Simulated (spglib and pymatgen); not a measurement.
Space group I4/mmm (No. 139); a = b = 4.1567 Å, c = 10.1255 Å, α = β = γ = 90.00°

```csv
atom,site,symmetry,x,y,z
Ce,2a,4/mmm,0.0000,0.0000,0.0000
Cu,4d,-4m2,0.0000,0.5000,0.2500
Ge,4e,4mm,0.0000,0.0000,0.3763
```

Q: How many optical modes are there at Γ, of which symmetry, and which show in IR and Raman spectra?

A: Point group 4/mmm, 5 atoms in the primitive cell, 15 modes. Γ = A1g + B1g + 2Eg + 3A2u + 3Eu. Acoustic: A2u + Eu. IR active: 2A2u + 2Eu. Raman active: A1g + B1g + 2Eg. Silent: none. (Labels as in phonopy's character tables, standard setting.)

Structure: Materials Project mp-20173, relaxed with DFT. Analysis: spglib and pymatgen, 0.01 Å.
